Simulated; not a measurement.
# Relaxing random alloy of the tetragonal HfO2-TiO2 line, x = 0.375 (96 atoms), part 4 of 4

Wanted: the relaxed structure of random alloy of the tetragonal HfO2-TiO2 line, x = 0.375 (96 atoms) and its electronic structure.

Kohn-Sham DFT, PBE, PAW (set soft_2), plane waves.

The cell: 20 Hf, 12 Ti and 64 O. The host structure and its lattice constant were typed by rule, without a check against the phase diagram. No spin–orbit coupling is included.

So far. Step 6 (K-mesh 3×3×3): Forces differ from those of the single point at the relaxed geometry by 0.066 meV/Å r.m.s. It took 22 s and 11 cycles; the reference's time can't be set against it, since the two runs asked for unlike analyses. Step 7 (Coarser k-mesh (Γ alone)): Forces differ from those of the single point at the relaxed geometry by 8.7 meV/Å r.m.s.; the energy by +2.1 meV/atom and the pressure by +0.034 GPa.

**8. Functional HSE06**

HSE06 mixes in a quarter of exact exchange at short range, which counters self-interaction, at a higher cost.

This step: Kohn-Sham DFT, HSE06, PAW (set soft_2), plane waves.

Input file input.yaml:

```yaml
crystal:
  lattice:
    - [10.1169, 0.09806, -0.78623]
    - [0.09806, 10.13084, 0.13351]
    - [-0.80992, 0.13753, 10.67412]
  atoms:
    [... the 96 atom lines of step 5 ...]
kpoints:
  mp_grid: { grid: [1, 1, 1] }
hamiltonian:
  xc: hse06
scf:
  occupations: { method: fermi_dirac, width: 0.025 }
output:
  forces: true
  stress: true
  populations: true
  dos:
    method: { smearing: { sigma: 0.08 } }
    de: 0.05
    projected: { site_lists: { Hf: [Hf], O: [O], Ti: [Ti] } }
  eigenvalues: true
```

Command:

```console
> dft run input.yaml --threads 5 --pin off --max-ram 76800MiB --backend cuda --events-out ev --progress --plain --runs-dir out
```

Numbers of over 12 decimals in the logs are rounded to 6 here.

The program printed:

```text
Warning: output.stress: scf.convergence.dr2_threshold = 1e-7 eV (the SCF's general default) is looser than the 1.6e-9 eV advised for a printed stress (1e-10 eV for each atom of the cell: 96, of which 16 are counted). What an SCF threshold leaves in a stress goes as its square root, and in the free energy as the threshold itself, and one threshold admits the most on a small cell: [...]
Warning: output.stress: scf.exx.energy_threshold = 1e-6 eV is looser than the 1.6e-7 eV advised for a stress under a hybrid functional (1e-8 eV for each atom of the cell: 96, of which 16 are counted). Every SCF of the exchange loop can meet its threshold on dr2 while the loop round them stops early: [...]
exact exchange: scf.exx.singularity resolves to wigner_seitz, which cuts the screened interaction at the faces of the exchange supercell's Wigner-Seitz cell, so that each pair interacts once, at the shortest of its separations (the periodic images that this leaves out come, [...]
[...]
GPU FFT provider: cuFFT
GPU libraries: cuBLAS 13.8.2, cuFFT 12.4.0, cuSOLVER 12.3.4
Crystal: 96 atoms, lattice volume = 1087.259 Å³
Basis set: ecut = 420 eV, 21219 PW (Γ), exchange–correlation on 144×144×144 points (8 copies of the dense FFT grid, shifted against one another)
Bands: 629, of which v1, the nominal top of the filled ones, is band 524 counted from 1 (523 counted from 0)
Symmetry: 1 space group operations
[...]
k-points: 1
[...]
GPU buffer pool allocated for 373248 grid points (all kernels)
[...]
SCF iter   1: F=—  HF=-380894.612086 eV  |F-HF|=—  |Δ(HF+E_count)|=         —  Δρ=4.14e-3  dr2=1.26e-1  ethr=1.77e-3  ⟨swp⟩=6.0  Hψ=2486  notcnv=0
[...]
SCF iter   5: F=-380894.647609 eV  HF=-380894.647749 eV  |F-HF|=1.40e-4  |Δ(HF+E_count)|=   9.64e-4  Δρ=3.12e-4  dr2=6.33e-4  ethr=6.21e-8  ⟨swp⟩=5.0  Hψ=2529  notcnv=0  defer=2
SCF 1 stopped early in 5 iterations: F = -380894.647609 eV  dr2 = 6.33e-4
[...]
GPU FFT provider: cuFFT
GPU libraries: cuBLAS 13.8.2, cuFFT 12.4.0, cuSOLVER 12.3.4
[...]
GPU buffer pool allocated for 373248 grid points (all kernels)
[...]
Exchange kernel: α = 0.2500, screened, ω = 0.2079 Å⁻¹, Wigner–Seitz truncation, v(0) = 919.7905 eV·Å³, q-mesh 1×1×1, nearest image of the exchange supercell L = 10.13 Å, pair-density grid 50×50×54, without the augmentation charges, whose exchange is taken in its separable form (sized by the pseudopotential files, [...]
Frozen-core exchange: fock
SCF iter   1: F=—  HF=-380890.784680 eV  |F-HF|=—  |Δ(HF+E_count)|=         —  Δρ=2.53e-2  dr2=1.07e1  ethr=6.04e-7  ⟨swp⟩=7.0  Hψ=3392  notcnv=0
[...]
SCF iter   7: F=—  HF=-380887.982931 eV  |F-HF|=—  |Δ(HF+E_count)|=   3.99e-3  Δρ=2.97e-4  dr2=8.50e-4  ethr=5.70e-7  ⟨swp⟩=3.0  Hψ=1558  notcnv=0
SCF iter   8: F=-380887.982687 eV  HF=-380887.982781 eV  |F-HF|=9.39e-5  |Δ(HF+E_count)|=   1.49e-4  Δρ=1.41e-4  dr2=1.98e-4  ethr=7.58e-8  ⟨swp⟩=3.0  Hψ=1339  notcnv=0
SCF 2 stopped early in 8 iterations: F = -380887.982687 eV  dr2 = 1.98e-4
  Residual-converged pass: ⟨swp⟩=4.0  Hψ=2102  notcnv=0  max |occ|·‖R‖ = 3.5e-6 eV (tolerance 6.7e-6 eV)  dr2=1.98e-4  dr2_onsite=1.83e-5  max |Δocc| = 0.0e0
[...]
hybrid outer 1: dexx = +7.133e-1 eV, tail = 1.16e-2 eV
GPU FFT provider: cuFFT
GPU libraries: cuBLAS 13.8.2, cuFFT 12.4.0, cuSOLVER 12.3.4
GPU buffer pool allocated for 373248 grid points (all kernels)
[...]
Frozen-core exchange: fock
SCF iter   1: F=—  HF=-380887.954772 eV  |F-HF|=—  |Δ(HF+E_count)|=         —  Δρ=1.37e-4  dr2=1.27e-4  ethr=5.54e-6  ⟨swp⟩=5.0  Hψ=1283  notcnv=0
[...]
SCF iter   8: F=—  HF=-380887.954888 eV  |F-HF|=—  |Δ(HF+E_count)|=   6.74e-8  Δρ=1.79e-6  dr2=1.65e-8  ethr=1.28e-11  ⟨swp⟩=4.0  Hψ=1385  notcnv=0
SCF iter   9: F=-380887.954888 eV  HF=-380887.954888 eV  |F-HF|=2.68e-9  |Δ(HF+E_count)|=   2.10e-9  Δρ=8.35e-7  dr2=7.94e-9  ethr=1.34e-11 (applied; sched 1.00e-12)  ⟨swp⟩=2.0  Hψ=1153  notcnv=0
SCF 3 converged in 9 iterations: F = -380887.954888 eV  dr2 = 7.94e-9
[...]
hybrid outer 2: dexx = +6.724e-5 eV, tail = 1.39e-6 eV, Δε = 1.04e-2 eV (about 2.56e-4 eV left of the loop's levels), ΔF = 1.97e-2 eV/Å (tail 3.25e-3)
GPU FFT provider: cuFFT
GPU libraries: cuBLAS 13.8.2, cuFFT 12.4.0, cuSOLVER 12.3.4
GPU buffer pool allocated for 373248 grid points (all kernels)
[...]
Frozen-core exchange: fock
SCF iter   1: F=—  HF=-380887.954880 eV  |F-HF|=—  |Δ(HF+E_count)|=         —  Δρ=3.13e-6  dr2=1.23e-7  ethr=6.64e-10  ⟨swp⟩=20.0  Hψ=1757  notcnv=2
[...]
SCF iter   3: F=-380887.954880 eV  HF=-380887.954880 eV  |F-HF|=3.43e-9  |Δ(HF+E_count)|=   6.58e-9  Δρ=6.98e-7  dr2=9.26e-9  ethr=1.34e-11 (applied; sched 3.10e-12)  ⟨swp⟩=2.0  Hψ=1153  notcnv=0
SCF 4 converged in 3 iterations: F = -380887.954880 eV  dr2 = 9.26e-9
[...]
hybrid SCF converged: 3 outer / 20 inner (+5 warm-up), last move |dexx| = 3.28e-8 eV, tail = 2.16e-8 eV
Stability not checked: this state was not tested for a lower state beside it, because the functional holds exact exchange (a hybrid, or Hartree-Fock), whose exchange loop this test does not read (fock_operator; see scf.lower_state_search)
Free energy (F): -380887.954880 eV
Frozen-core exchange: fock
[...]
Internal energy: -380887.954880 eV  (E = F + TS)
E sigma→0 (E₀):  -380887.954880 eV
Fermi energy:    13.086833 eV
[...]
Σ components = -380887.954880   (vs F -380887.954880, Δ=0.00e0)
--- Forces (eV/Å), atoms counted from 1 ---
  atom   1  Hf    -0.10223249    -0.01661095    -0.11345486
  atom   2  Ti    -0.20003063     0.08476331    -0.03160478
  atom   3  O     -0.19477900     0.15145194     0.09684466
  atom   4  O     -0.13661918    -0.00325053    -0.07352555
[...]
atom  96  O      0.12992938    -0.13263940     0.19509668
  max |Σ_I F_I| component: 8.08e-5 eV/Å
--- Stress (GPa, compression-positive) ---
       -6.432230       0.026372      -0.197049
        0.026372      -6.487913       0.099552
       -0.197049       0.099552      -6.185899
  P = ⅓ Tr σ = -6.3687 GPa (-63.687 kbar)
--- Band table (eV) ---
[...]
--- Löwdin populations: 96 sites ---
  site symbol       q [e]
     0     Hf     24.4237
     1     Ti     10.4444
     2      O      6.6811
[...]
95      O      6.7064
  spilling = 0.003197 (of n_electrons = 1048.000000)
```

It took 57 s on 1 × NVIDIA H100 80GB HBM3 with 5 threads of AMD EPYC 7R13 (Zen 3), shared host; peak memory 5 GiB; 3.4 min of CPU time.

That memory is the host's; the program planned up to 5.3 GiB on the GPU.

The program notes that the exchange threshold is loose for the stress and the SCF threshold is loose for the stress.

Geometry and reference: those of the coarser k-mesh.

Forces differ from the reference by 124 meV/Å r.m.s.; the pressure by -6.4 GPa and the gap by +1.6 eV. It took 10 times the reference's time.

The run gave:

```
free energy                                      : -380887.9549 eV
free energy per atom                             : -3967.5829 eV/atom
SCF cycles                                       : 25
pressure                                         : -6.369 GPa
r.m.s. force component                           : 0.1257 eV/Å
longest force                                    : 0.3747 eV/Å
Fermi energy                                     : 13.09 eV
gap (highest filled to lowest empty level) : 4.345 eV
spilling of the projection                       : 0.003197
```

Length of the force by element and coordination:

| element | coordination | atoms | mean length of the force (eV/Å) | spread | least | most |
| --- | --- | --- | --- | --- | --- | --- |
| Hf | all | 20 | 0.160 | 0.045 | 0.0615 | 0.216 |
| O | all | 64 | 0.208 | 0.0674 | 0.106 | 0.375 |
| O | 3 | 38 | 0.225 | 0.0732 | 0.108 | 0.375 |
| O | 4 | 26 | 0.184 | 0.0482 | 0.106 | 0.283 |
| Ti | all | 12 | 0.269 | 0.0695 | 0.103 | 0.359 |
| Ti | 6 | 6 | 0.23 | 0.0653 | 0.103 | 0.297 |
| Ti | 7 | 6 | 0.307 | 0.0489 | 0.206 | 0.359 |

Löwdin charges by element and coordination (they lack the spilled electrons, 0.035 e an atom on average):

| element | coordination | atoms | mean charge (e) | spread | least | most |
| --- | --- | --- | --- | --- | --- | --- |
| Hf | all | 20 | 1.56 | 0.0129 | 1.54 | 1.59 |
| O | all | 64 | -0.730 | 0.0293 | -0.786 | -0.680 |
| O | 3 | 38 | -0.710 | 0.0189 | -0.752 | -0.680 |
| O | 4 | 26 | -0.758 | 0.0133 | -0.786 | -0.737 |
| Ti | all | 12 | 1.57 | 0.0143 | 1.55 | 1.60 |
| Ti | 6 | 6 | 1.56 | 0.0053 | 1.55 | 1.57 |
| Ti | 7 | 6 | 1.57 | 0.0167 | 1.55 | 1.60 |

States in the cell by windows of 1 eV, zero at the Fermi level; the larger projections on atomic orbitals stand beside the total:

| from (eV) | to (eV) | total | O p | Ti d | Hf d |
| --- | --- | --- | --- | --- | --- |
| -10 | -8 | 0.0 | 0.0 | 0.0 | 0.0 |
| -8 | -7 | 23.8 | 17.1 | 1.4 | 3.4 |
| -7 | -6 | 89.4 | 65.5 | 7.7 | 12.1 |
| -6 | -5 | 62.7 | 48.9 | 4.7 | 5.9 |
| -5 | -4 | 76.2 | 64.0 | 4.3 | 4.9 |
| -4 | -3 | 80.2 | 71.3 | 2.9 | 3.8 |
| -3 | -2 | 51.6 | 48.3 | 1.0 | 1.3 |
| -2 | 2 | 0.0 | 0.0 | 0.0 | 0.0 |
| 2 | 3 | 40.0 | 3.7 | 32.9 | 2.2 |
| 3 | 4 | 38.6 | 5.2 | 28.1 | 3.4 |
| 4 | 5 | 47.2 | 6.3 | 18.1 | 18.7 |

Between -26 and -10 eV lie 408 more states.

The stored curve holds about 792 of the 1048 electrons; the rest, give or take the few that broadening carries across the Fermi level, lie in deeper levels below its range.

The levels nearest the highest filled one (over half full), pooled over k-points and spins:

| level less the highest filled one (eV) | occupation |
| --- | --- |
| -0.279 | 2 |
| -0.269 | 2 |
| -0.110 | 2 |
| -0.0946 | 2 |
| -0.0741 | 2 |
| 0 | 2 |
| 4.35 | 0 |
| 4.51 | 0 |
| 4.57 | 0 |
| 4.59 | 0 |
| 4.63 | 0 |
| 4.69 | 0 |

**9. Functional r2SCAN (500 eV)**

The meta-GGA r2SCAN uses the kinetic energy density as well as the density and its gradient. Besides, the cutoff goes from 420 to 500 eV.

This step: Kohn-Sham DFT, r2SCAN, PAW (set soft_2), plane waves.

input.yaml: that of step 8 with these lines changed.

```diff
@@ -8,5 +8,5 @@
 kpoints:
-  mp_grid: { grid: [1, 1, 1] }
+  mp_grid: { grid: [2, 2, 2] }
 hamiltonian:
-  xc: hse06
+  xc: r2scan
 scf:
```

The program printed:

```text
[...]
GPU FFT provider: cuFFT
GPU libraries: cuBLAS 13.8.2, cuFFT 12.4.0, cuSOLVER 12.3.4
Crystal: 96 atoms, lattice volume = 1087.259 Å³
Basis set: ecut = 500 eV, 27621 PW (Γ), exchange–correlation on 300×300×320 points (64 copies of the dense FFT grid, shifted against one another)
Bands: 629, of which v1, the nominal top of the filled ones, is band 524 counted from 1 (523 counted from 0)
Symmetry: 1 space group operations
[...]
k-points: 8
[...]
GPU buffer pool allocated for 450000 grid points (all kernels)
[...]
SCF iter   1: F=—  HF=-381279.738205 eV  |F-HF|=—  |Δ(HF+E_count)|=         —  Δρ=1.85e-2  dr2=4.63e0  dr2_τ=6.27e0  ethr=1.77e-3  ⟨swp⟩=5.8  Hψ=15508  notcnv=0  defer=528
[...]
SCF iter  10: F=—  HF=-381280.766497 eV  |F-HF|=—  |Δ(HF+E_count)|=   7.25e-7  Δρ=6.13e-6  dr2=4.97e-7  dr2_τ=3.23e-8  ethr=4.99e-10  ⟨swp⟩=2.0  Hψ=7241  notcnv=0  defer=785
SCF iter  11: F=-381280.766497 eV  HF=-381280.766497 eV  |F-HF|=6.97e-8  |Δ(HF+E_count)|=   1.86e-9  Δρ=3.08e-6  dr2=9.88e-8  dr2_τ=1.55e-8  ethr=9.54e-12  ⟨swp⟩=10.0  Hψ=23097  notcnv=0
SCF 1 converged in 11 iterations: F = -381280.766497 eV  dr2 = 9.88e-8
[...]
SCF converged after 11 iterations
Free energy (F): -381280.766497 eV
[...]
Internal energy: -381280.766497 eV  (E = F + TS)
E sigma→0 (E₀):  -381280.766497 eV
Fermi energy:    13.130008 eV
[...]
Σ components = -381280.766497   (vs F -381280.766497, Δ=0.00e0)
--- Forces (eV/Å), atoms counted from 1 ---
  atom   1  Hf    -0.04860250    -0.01466566    -0.05596482
  atom   2  Ti    -0.05622656    -0.00170154    -0.02438734
  atom   3  O     -0.07856670     0.02285982    -0.01877829
  atom   4  O     -0.04352195     0.00049537    -0.02868286
[...]
atom  96  O      0.02719155    -0.03706759     0.00847749
  max |Σ_I F_I| component: 1.52e-4 eV/Å
--- Stress (GPa, compression-positive) ---
       -5.472092      -0.019828      -0.050471
       -0.019828      -5.489336       0.015496
       -0.050472       0.015497      -5.328624
  P = ⅓ Tr σ = -5.4300 GPa (-54.300 kbar)
--- Band table (eV; the first three rows and the last of 8) ---
[...]
--- Löwdin populations: 96 sites ---
  site symbol       q [e]
     0     Hf     24.4800
     1     Ti     10.5402
     2      O      6.6454
[...]
95      O      6.6770
  spilling = 0.002892 (of n_electrons = 1048.000000)
```

The job ended after 13 s (1 × NVIDIA H100 80GB HBM3 with 5 threads; peak memory 3 GiB).

That memory is the host's; the program planned up to 21.4 GiB on the GPU.

Geometry and reference: those of the single point at the relaxed geometry.

Forces differ from those of the single point at the relaxed geometry by 45 meV/Å r.m.s.; the pressure by -5.5 GPa and the gap by +0.36 eV.

**10. Functional PBEsol**

PBEsol restores the gradient expansion of exchange for slowly varying densities and usually gives shorter bonds in solids than PBE.

This step: Kohn-Sham DFT, PBEsol, PAW (set soft_2), plane waves.

input.yaml: that of step 9 with these lines changed.

```diff
@@ -10,3 +10,3 @@
 hamiltonian:
-  xc: r2scan
+  xc: pbesol
 scf:
```

The program printed:

```text
[...]
GPU FFT provider: cuFFT
GPU libraries: cuBLAS 13.8.2, cuFFT 12.4.0, cuSOLVER 12.3.4
Crystal: 96 atoms, lattice volume = 1087.259 Å³
Basis set: ecut = 420 eV, 21219 PW (Γ), exchange–correlation on 144×144×144 points (8 copies of the dense FFT grid, shifted against one another)
Bands: 629, of which v1, the nominal top of the filled ones, is band 524 counted from 1 (523 counted from 0)
Symmetry: 1 space group operations
[...]
k-points: 8
[...]
GPU buffer pool allocated for 373248 grid points (all kernels)
[...]
SCF iter   1: F=—  HF=-377700.827699 eV  |F-HF|=—  |Δ(HF+E_count)|=         —  Δρ=1.94e-2  dr2=3.41e0  ethr=1.77e-3  ⟨swp⟩=5.0  Hψ=15322  notcnv=0  defer=508
[...]
SCF iter  11: F=—  HF=-377700.050559 eV  |F-HF|=—  |Δ(HF+E_count)|=   2.20e-7  Δρ=3.74e-6  dr2=1.81e-7  ethr=9.54e-12  ⟨swp⟩=10.0  Hψ=21387  notcnv=0
SCF iter  12: F=-377700.050559 eV  HF=-377700.050559 eV  |F-HF|=2.53e-8  |Δ(HF+E_count)|=   4.60e-9  Δρ=1.89e-6  dr2=4.36e-8  ethr=9.54e-12  ⟨swp⟩=4.0  Hψ=13612  notcnv=0
SCF 1 converged in 12 iterations: F = -377700.050559 eV  dr2 = 4.36e-8
[...]
SCF converged after 12 iterations
Free energy (F): -377700.050559 eV
[...]
Internal energy: -377700.050559 eV  (E = F + TS)
E sigma→0 (E₀):  -377700.050559 eV
Fermi energy:    13.166810 eV
[...]
Σ components = -377700.050559   (vs F -377700.050559, Δ=0.00e0)
--- Forces (eV/Å), atoms counted from 1 ---
  atom   1  Hf     0.00909809    -0.06440644    -0.03506970
  atom   2  Ti    -0.04024970     0.05142370    -0.02801685
  atom   3  O     -0.04453676    -0.01805427    -0.00926396
  atom   4  O     -0.03252659     0.02595455    -0.03206390
[...]
atom  96  O      0.03190984    -0.05944692     0.01480958
  max |Σ_I F_I| component: 7.16e-5 eV/Å
--- Stress (GPa, compression-positive) ---
       -7.140441      -0.051025      -0.348643
       -0.051025      -6.978246       0.087179
       -0.348643       0.087179      -7.016763
  P = ⅓ Tr σ = -7.0452 GPa (-70.452 kbar)
--- Band table (eV; the first three rows and the last of 8) ---
[...]
--- Löwdin populations: 96 sites ---
  site symbol       q [e]
     0     Hf     24.6102
     1     Ti     10.6527
     2      O      6.5866
[...]
95      O      6.6166
  spilling = 0.002886 (of n_electrons = 1048.000000)
```

Wall time 8.5 s (1 × NVIDIA H100 80GB HBM3 with 5 threads); peak memory 2.6 GiB; 20 s of CPU time.

That memory is the host's; the program planned up to 19.4 GiB on the GPU.

Geometry and reference: those of the single point at the relaxed geometry.

Forces differ from those of the single point at the relaxed geometry by 42 meV/Å r.m.s.; the pressure by -7.1 GPa and the gap by -0.023 eV.

**11. What each setting buys**

Differences are against the single point at the relaxed geometry (Kohn-Sham DFT, PBE, PAW (set soft_2), plane waves), whose r.m.s. force component is 0.00269 eV/Å. Energies are set beside the reference only for runs with its functional, potentials and electron count. Times are for 1 × NVIDIA H100 80GB HBM3 with 5 threads of AMD EPYC 7R13 (Zen 3), shared host. The reference's time includes grids, which some other runs skip.

| run | Δ force, r.m.s. (meV/Å) | Δ energy (meV/atom) | Δ pressure (GPa) | Δ gap (eV) | cycles | time | host memory (GiB) | planned on the GPU (GiB) |
| --- | --- | --- | --- | --- | --- | --- | --- | --- |
| reference | - | - | - | - | 11 | 10 s | 2.6 | 19 |
| k-mesh 3×3×3 | 0.066 | -0.006 | -0.0011 | 1.0e-4 | 11 | 22 s | 2.6 | 31 |
| coarser k-mesh (Γ alone) | 8.67 | 2.06 | 0.0335 | -4.0e-4 | 11 | 5.6 s | 1.2 | 4.5 |
| functional r2SCAN (500 eV) | 44.8 | - | -5.45 | 0.357 | 11 | 13 s | 3.0 | 21 |
| functional PBEsol | 42.4 | - | -7.07 | -0.023 | 12 | 8.5 s | 2.6 | 19 |

**12. What came out**

- energy change in the relaxation: -129.1 meV/atom
- r.m.s. displacement: 0.472 Å
- largest displacement: 0.742 Å
- free energy per atom: -3967.6532 eV/atom
- density: 7.893 g/cm³
- pressure: 0.0206 GPa
- r.m.s. force component: 0.00269 eV/Å
- gap (highest filled to lowest empty level): 2.754 eV
- wall time of the 8 DFT runs: 4.6 min

In words: Relaxation lowers the energy by 129 meV/atom and moves atoms by 0.47 Å r.m.s.; the r.m.s. force component goes from 0.72 to 0.0027 eV/Å. Displacements are taken in the final cell, so they leave out its strain. The cell grew by 6.7 % in volume. First to last step the energy falls by 12.398 eV, across changes of basis; the largest move, 0.74 Å, is that of O72, with 3 other atoms within 2 % of it. The O-Hf bonds go from 2.189 Å (spread 0.152) to 2.158 Å (spread 0.098), and their number from 160 to 140. Between filled and empty levels lie 2.75 eV (on the run's k-points); a semilocal functional tends to put such gaps too low.

Among the changes of functional, dispersion, potentials or spin set against this reference, functional r2SCAN (500 eV) moves the forces most, by 45 meV/Å r.m.s.

[Logs are printed without paths, hosts, clocks, repeated set-up lines and the standing remarks that a program may print on its own settings, such as how far it seeks lower states.]

[Hosts, paths, dates, database ids (printed as entryN), source tags and the programs' standing remarks are cut or masked in the printed files.]
